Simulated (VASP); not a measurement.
# CaCdSO: structure and properties in VASP, part 8 of 9

Aim: relax CaCdSO, then compute properties on the relaxed cell. The cell is invented: it takes the structure of a Materials Project entry for Cd2TeS (space group 156 there), with some of its atoms replaced by other elements, volume scaled by an estimate. It may not be a known or stable phase. The atoms of the start are displaced at random from the sites of a P3m1 cell.

VASP 6.6.1, plane waves and PAW; the level of theory is named at each step.

So far, gap on the k-mesh (eV): step 3 (rough relaxation of the start cell, PW91) 0.440; step 7 (density of states (PW91)) 0.437; step 9 (a semilocal run for the hybrid's start, PBE) 0.447; step 12 (volume scan with PW91) 0.545; step 13 (volume scan with PW91 (run 2)) 0.509.

The structure was built from a prototype and need not be the compound's stable phase.

## (14) Volume scan with PW91 (run 3)

Level of this step: PW91; plane waves and PAW (Cd, Ca_sv, S, O); invented cell (VASP).

Input file INCAR:

```
SYSTEM = CaCdSO
PREC = Accurate
ENCUT = 520
EDIFF = 1E-06
NELM = 100
ISMEAR = -1
SIGMA = 0.05
LREAL = .FALSE.
ALGO = Normal
GGA = 91
NBANDS = 23
LORBIT = 11
LWAVE = .FALSE.
LCHARG = .FALSE.
KPAR = 2
ISIF = 2
```

Input file POSCAR:

```
CaCdSO
1.0
    3.9668709307      0.0040010668      0.0068668984
   -1.9798748268      3.4267409928      0.0020720777
    0.0102734382      0.0069732248      6.5780486158
Cd Ca S O
1 1 1 1
Direct
    0.6665824043      0.3379400382      0.5222417658
    0.9972965735      0.0019716231      0.9575065359
    0.6615469554      0.3338062330      0.1450350425
    0.9975140668      0.0030691058      0.6235846559
```

Input file KPOINTS:

```
Automatic mesh
0
Gamma
8 8 4
0 0 0
```

The projector-augmented-wave data sets are Cd, Ca_sv, S and O (PBE family, release 64).

Run with:

```
$ mpirun -np 2 vasp_std
```

Log:

```text
[... set-up lines as in an earlier step ...]
 entering main loop
       N       E                     dE             d eps       ncg     rms          rms(c)
DAV:   1     0.271603528722E+03    0.27160E+03   -0.16344E+04  6072   0.138E+03
DAV:   2    -0.151461594238E+01   -0.27312E+03   -0.26226E+03  6943   0.367E+02
DAV:   3    -0.201044883339E+02   -0.18590E+02   -0.18449E+02  8207   0.913E+01
DAV:   4    -0.210452233276E+02   -0.94073E+00   -0.93962E+00 10230   0.146E+01
[...]
DAV:  14    -0.173459364978E+02   -0.11482E-04   -0.16635E-05  8286   0.263E-02    0.978E-03
DAV:  15    -0.173459391842E+02   -0.26864E-05   -0.42665E-06  6206   0.125E-02    0.267E-03
DAV:  16    -0.173459395308E+02   -0.34659E-06   -0.63327E-07  5556   0.505E-03
   1 F= -.17345940E+02 E0= -.17345816E+02  d E =-.247416E-03
```

Wall time 69 s (2 MPI ranks of Intel Xeon 6975P-C (Granite Rapids), shared host); peak memory 0.86 GiB.

OUTCAR, selected parts (step 14):

```text
  Total        0.5911103      0.6100539      0.8426273     -0.0041344     -0.0032109     -0.0015289
  in kB       10.5852612     10.9244925     15.0892820     -0.0740363     -0.0574998     -0.0273783
  external PRESSURE =      12.1996786 kB  Pullay stress =       0.0000000 kB

 POSITION                                       TOTAL-FORCE (eV/Angst)
 -----------------------------------------------------------------------------------
      1.98053      1.16434      3.44061        -0.001234     -0.000702      0.056585
      3.96208      0.01742      6.30538        -0.000653      0.005095     -0.015306
      1.96487      1.14753      0.95928        -0.000975     -0.004962      0.026689
      3.95734      0.01886      4.10883         0.002862      0.000568     -0.067967
 -----------------------------------------------------------------------------------
    total drift:                               -0.000380      0.000434      0.000148

  FREE ENERGIE OF THE ION-ELECTRON SYSTEM (eV)
  ---------------------------------------------------
  free  energy   TOTEN  =       -17.3459395308 eV

  energy  without entropy=      -17.3456921147  energy(sigma->0) =      -17.34581582

[... 1 part as in an earlier step ...]

[... 2 further parts left out ...]
[key lines of the parts left out:]
E-fermi :   0.9146
```

The pressure falls from 2.57 to 1.22 GPa.

The run ends at a pressure of 1.22 GPa, with forces up to 0.068 eV/Å.

## (15) Volume scan with PW91 (run 4)

INCAR is that of step 14.

Input file POSCAR:

```
CaCdSO
1.0
    3.9936749257      0.0040281019      0.0069132978
   -1.9932527652      3.4498953505      0.0020860786
    0.0103428554      0.0070203426      6.6224962385
Cd Ca S O
1 1 1 1
Direct
    0.6665824043      0.3379400382      0.5222417658
    0.9972965735      0.0019716231      0.9575065359
    0.6615469554      0.3338062330      0.1450350425
    0.9975140668      0.0030691058      0.6235846559
```

KPOINTS is that of step 14.

Run with:

```
$ mpirun -np 2 vasp_std
```

Log:

```text
[... set-up lines as in an earlier step ...]
 entering main loop
       N       E                     dE             d eps       ncg     rms          rms(c)
DAV:   1     0.271968171210E+03    0.27197E+03   -0.16276E+04  6072   0.138E+03
DAV:   2    -0.115956626924E+01   -0.27313E+03   -0.26203E+03  6975   0.365E+02
DAV:   3    -0.200412751137E+02   -0.18882E+02   -0.18699E+02  8047   0.915E+01
DAV:   4    -0.210493042748E+02   -0.10080E+01   -0.10068E+01 10503   0.150E+01
[...]
DAV:  14    -0.173536137527E+02   -0.11373E-04   -0.16787E-05  8371   0.260E-02    0.861E-03
DAV:  15    -0.173536159101E+02   -0.21574E-05   -0.35818E-06  6332   0.109E-02    0.213E-03
DAV:  16    -0.173536162225E+02   -0.31236E-06   -0.52067E-07  5541   0.434E-03
   1 F= -.17353616E+02 E0= -.17353453E+02  d E =-.326096E-03
```

It took 72 s on 2 MPI ranks; peak memory 0.86 GiB.

Parts of OUTCAR (step 15):

```text
  Total        0.0011144      0.0161916     -0.0016976     -0.0023117     -0.0063955     -0.0054537
  in kB        0.0195575      0.2841508     -0.0297919     -0.0405680     -0.1122358     -0.0957087
  external PRESSURE =       0.0913055 kB  Pullay stress =       0.0000000 kB

 POSITION                                       TOTAL-FORCE (eV/Angst)
 -----------------------------------------------------------------------------------
      1.99391      1.17221      3.46386        -0.000141     -0.000027      0.005816
      3.98885      0.01754      6.34798        -0.001367      0.004507     -0.000272
      1.97814      1.15528      0.96576         0.000169     -0.003507     -0.003904
      3.98408      0.01898      4.13659         0.001339     -0.000974     -0.001641
 -----------------------------------------------------------------------------------
    total drift:                                0.000118      0.000156      0.000260

  FREE ENERGIE OF THE ION-ELECTRON SYSTEM (eV)
  ---------------------------------------------------
  free  energy   TOTEN  =       -17.3536162225 eV

  energy  without entropy=      -17.3532901270  energy(sigma->0) =      -17.35345317

[... 2 parts as in an earlier step ...]

[... 1 further part left out ...]
[key lines of the parts left out:]
E-fermi :   0.7857
```

The pressure falls from 1.22 to 0.01 GPa.

The run ends at a pressure of 0.01 GPa, with forces up to 0.0058 eV/Å.

## (16) Volume scan with PW91 (run 5)

INCAR is that of step 15.

Input file POSCAR:

```
CaCdSO
1.0
    4.0201238748      0.0040547788      0.0069590826
   -2.0064534993      3.4727430054      0.0020998941
    0.0104113531      0.0070668363      6.6663551077
Cd Ca S O
1 1 1 1
Direct
    0.6665824043      0.3379400382      0.5222417658
    0.9972965735      0.0019716231      0.9575065359
    0.6615469554      0.3338062330      0.1450350425
    0.9975140668      0.0030691058      0.6235846559
```

KPOINTS is that of step 15.

Run with:

```
$ mpirun -np 2 vasp_std
```

Log:

```text
[... set-up lines as in an earlier step ...]
 entering main loop
       N       E                     dE             d eps       ncg     rms          rms(c)
DAV:   1     0.270315286493E+03    0.27032E+03   -0.16173E+04  6072   0.137E+03
DAV:   2    -0.111317336080E+01   -0.27143E+03   -0.26052E+03  6925   0.366E+02
DAV:   3    -0.200261216642E+02   -0.18913E+02   -0.18765E+02  8094   0.913E+01
DAV:   4    -0.210426460607E+02   -0.10165E+01   -0.10152E+01 10446   0.151E+01
[...]
DAV:  14    -0.173481764827E+02   -0.95174E-05   -0.15539E-05  8458   0.252E-02    0.711E-03
DAV:  15    -0.173481782995E+02   -0.18168E-05   -0.29508E-06  6381   0.959E-03    0.163E-03
DAV:  16    -0.173481785043E+02   -0.20476E-06   -0.33519E-07  5444   0.357E-03
   1 F= -.17348179E+02 E0= -.17347967E+02  d E =-.423925E-03
```

The job ended after 70 s (2 MPI ranks; peak memory 0.85 GiB).

Parts of OUTCAR (step 16):

```text
  Total       -0.5497795     -0.5382883     -0.7928705     -0.0006954     -0.0092105     -0.0090764
  in kB       -9.4590494     -9.2613408    -13.6414711     -0.0119648     -0.1584676     -0.1561608
  external PRESSURE =     -10.7872871 kB  Pullay stress =       0.0000000 kB

 POSITION                                       TOTAL-FORCE (eV/Angst)
 -----------------------------------------------------------------------------------
      2.00712      1.17997      3.48680         0.000916      0.000359     -0.040650
      4.01527      0.01766      6.39002        -0.002127      0.004021      0.013947
      1.99124      1.16293      0.97216         0.001207     -0.002058     -0.033812
      4.01046      0.01911      4.16398         0.000004     -0.002322      0.060515
 -----------------------------------------------------------------------------------
    total drift:                                0.000467     -0.000348      0.000992

  FREE ENERGIE OF THE ION-ELECTRON SYSTEM (eV)
  ---------------------------------------------------
  free  energy   TOTEN  =       -17.3481785043 eV

  energy  without entropy=      -17.3477545792  energy(sigma->0) =      -17.34796654

[... 1 part as in an earlier step ...]

[... 2 further parts left out ...]
[key lines of the parts left out:]
E-fermi :   0.6625
```

The pressure falls from 0.01 to -1.08 GPa.

The run ends at a pressure of -1.08 GPa, with forces up to 0.061 eV/Å.

## (17) Volume scan with PW91 (run 6)

INCAR is that of step 16.

Input file POSCAR:

```
CaCdSO
1.0
    4.0462293068      0.0040811093      0.0070042727
   -2.0194827833      3.4952939166      0.0021135302
    0.0104789612      0.0071127261      6.7096443408
Cd Ca S O
1 1 1 1
Direct
    0.6665824043      0.3379400382      0.5222417658
    0.9972965735      0.0019716231      0.9575065359
    0.6615469554      0.3338062330      0.1450350425
    0.9975140668      0.0030691058      0.6235846559
```

KPOINTS is that of step 16.

Run with:

```
$ mpirun -np 2 vasp_std
```

Log:

```text
[... set-up lines as in an earlier step ...]
 entering main loop
       N       E                     dE             d eps       ncg     rms          rms(c)
DAV:   1     0.269910175384E+03    0.26991E+03   -0.16228E+04  6072   0.137E+03
DAV:   2    -0.105070662364E+01   -0.27096E+03   -0.25949E+03  6981   0.363E+02
DAV:   3    -0.200223172686E+02   -0.18972E+02   -0.18832E+02  8034   0.911E+01
DAV:   4    -0.210270007017E+02   -0.10047E+01   -0.10034E+01 10540   0.149E+01
[...]
DAV:  14    -0.173309171429E+02   -0.58622E-05   -0.11711E-05  9198   0.223E-02    0.642E-03
DAV:  15    -0.173309195575E+02   -0.24146E-05   -0.33996E-06  6122   0.949E-03    0.191E-03
DAV:  16    -0.173309196474E+02   -0.89931E-07   -0.20657E-07  5675   0.309E-03
   1 F= -.17330920E+02 E0= -.17330648E+02  d E =-.542553E-03
```

It took 68 s on 2 MPI ranks; peak memory 0.87 GiB.

Parts of OUTCAR (step 17):

```text
  Total       -1.0662792     -1.0580454     -1.5362366      0.0006628     -0.0116687     -0.0125864
  in kB      -17.9927168    -17.8537767    -25.9229192      0.0111838     -0.1969009     -0.2123866
  external PRESSURE =     -20.5898042 kB  Pullay stress =       0.0000000 kB

 POSITION                                       TOTAL-FORCE (eV/Angst)
 -----------------------------------------------------------------------------------
      2.02015      1.18763      3.50944         0.001914      0.000752     -0.083906
      4.04134      0.01777      6.43152        -0.002882      0.003575      0.027679
      2.00417      1.17048      0.97847         0.002115     -0.000737     -0.062654
      4.03651      0.01923      4.19102        -0.001147     -0.003590      0.118881
 -----------------------------------------------------------------------------------
    total drift:                                0.000492     -0.000700      0.000861

  FREE ENERGIE OF THE ION-ELECTRON SYSTEM (eV)
  ---------------------------------------------------
  free  energy   TOTEN  =       -17.3309196474 eV

  energy  without entropy=      -17.3303770940  energy(sigma->0) =      -17.33064837

[... 1 part as in an earlier step ...]

[... 2 further parts left out ...]
[key lines of the parts left out:]
E-fermi :   0.5446
```

The pressure falls from -1.08 to -2.06 GPa.

The run ends at a pressure of -2.06 GPa, with forces up to 0.12 eV/Å.

## (18) Volume scan with PW91 (run 7)

A prediction first. A least-squares parabola for the 6 pressures of evenly scaled cells so far, P = 0.01 -57.6 t +128 t² GPa with t = ln(V/V₁) and V₁ the volume at scale 1, gives -2.91 GPa at t = +0.0583.

INCAR is that of step 17.

Input file POSCAR:

```
CaCdSO
1.0
    4.0720021628      0.0041071043      0.0070488871
   -2.0323460777      3.5175575354      0.0021269925
    0.0105457080      0.0071580313      6.7523820812
Cd Ca S O
1 1 1 1
Direct
    0.6665824043      0.3379400382      0.5222417658
    0.9972965735      0.0019716231      0.9575065359
    0.6615469554      0.3338062330      0.1450350425
    0.9975140668      0.0030691058      0.6235846559
```

KPOINTS is that of step 17.

Run with:

```
$ mpirun -np 2 vasp_std
```

Log:

```text
[... set-up lines as in an earlier step ...]
 entering main loop
       N       E                     dE             d eps       ncg     rms          rms(c)
DAV:   1     0.268330144865E+03    0.26833E+03   -0.16136E+04  6072   0.137E+03
DAV:   2    -0.118843112309E+01   -0.26952E+03   -0.25853E+03  7065   0.362E+02
DAV:   3    -0.200240643485E+02   -0.18836E+02   -0.18698E+02  8170   0.906E+01
DAV:   4    -0.210034505616E+02   -0.97939E+00   -0.97828E+00 10367   0.147E+01
[...]
DAV:  14    -0.173030816468E+02   -0.52345E-05   -0.10658E-05  9374   0.201E-02    0.664E-03
DAV:  15    -0.173030840580E+02   -0.24112E-05   -0.32039E-06  6234   0.914E-03    0.192E-03
DAV:  16    -0.173030842069E+02   -0.14894E-06   -0.28336E-07  5584   0.322E-03
   1 F= -.17303084E+02 E0= -.17302743E+02  d E =-.682844E-03
```

Wall time 68 s (2 MPI ranks); peak memory 0.89 GiB.

From OUTCAR (step 18):

```text
  Total       -1.5488022     -1.5436445     -2.2335793      0.0019717     -0.0139658     -0.0158974
  in kB      -25.6418418    -25.5564518    -36.9789557      0.0326438     -0.2312167     -0.2631965
  external PRESSURE =     -29.3924165 kB  Pullay stress =       0.0000000 kB

 POSITION                                       TOTAL-FORCE (eV/Angst)
 -----------------------------------------------------------------------------------
      2.03302      1.19520      3.53179         0.002882      0.001306     -0.123387
      4.06708      0.01789      6.47248        -0.003607      0.003109      0.040316
      2.01694      1.17794      0.98471         0.002966      0.000408     -0.090652
      4.06222      0.01936      4.21772        -0.002241     -0.004823      0.173724
 -----------------------------------------------------------------------------------
    total drift:                                0.000399     -0.000688      0.001232

  FREE ENERGIE OF THE ION-ELECTRON SYSTEM (eV)
  ---------------------------------------------------
  free  energy   TOTEN  =       -17.3030842069 eV

  energy  without entropy=      -17.3024013632  energy(sigma->0) =      -17.30274279

[... 1 part as in an earlier step ...]

[... 2 further parts left out ...]
[key lines of the parts left out:]
E-fermi :   0.4320
```

The pressure falls from -2.06 to -2.94 GPa. The parabola predicted -2.91 GPa, +0.03 GPa off.

## (19) Side by side

Times are for 2 MPI ranks of Intel Xeon 6975P-C (Granite Rapids), shared host. The runs compared:

```csv
no.,volume scale,energy above the lowest point (meV/atom),pressure (GPa),gap on the k-mesh (eV),time,memory (GiB)
1,0.94,17.08,4.066,0.5454,60 s,0.82
2,0.96,7.46,2.567,0.5085,66 s,0.84
3,0.98,1.91,1.220,0.4729,69 s,0.86
4,1,0,0.009131,0.4382,72 s,0.86
5,1.02,1.37,-1.079,0.4046,70 s,0.85
6,1.04,5.7,-2.059,0.3722,68 s,0.87
7,1.06,12.68,-2.939,0.3411,68 s,0.89
```

## (20) Fit for PW91

This step: Birch-Murnaghan fit, PW91; plane waves and PAW; invented cell (VASP 6.6.1).

No new run; the numbers come from the runs before.

This step gave:

```
pressure derivative of the bulk modulus : 4.307
r.m.s. error of the fit                 : 1.50e-6 eV/atom
minimum inside the sampled range        : yes
bulk modulus                            : 57.20 GPa
equilibrium volume of the fit           : 22.85 Å³/atom
```

The energy above the fitted minimum by volume:

```csv
volume (Å³/atom),energy above the fitted minimum (eV/atom)
21.45,0.0171
21.91,0.00747
22.37,0.00192
22.82,6.1e-6
23.28,0.00138
23.74,0.00571
24.19,0.0127
```

The fit over cells of fixed shape and fractional positions puts the volume +0.13 % from the relaxed one, and the bulk modulus +12 % from that of the elastic tensor. At a finite cutoff and mesh the minimum of the energy and the zero of the stress don't quite coincide, and the relaxation stops at a threshold. The atoms bear forces along the scan, since they were held; freeing them would lower the modulus.

[end of part 8 of 9]

[Lines on the potential files, build, host, timing and source positions are cut from VASP's logs without a mark.]

[Logs are printed without paths, hosts, clocks, repeated set-up lines and the standing remarks that a program may print on its own settings, such as how far it seeks lower states.]

[Hosts, paths, dates, database ids (printed as entryN), source tags and the programs' standing remarks are cut or masked in the printed files.]

[A measured line is paired with the nearest computed mode of its activity, which favours agreement.]

[In band tables of VASP the shares of atoms and orbitals are scaled to a sum of 1 inside the atoms' spheres.]
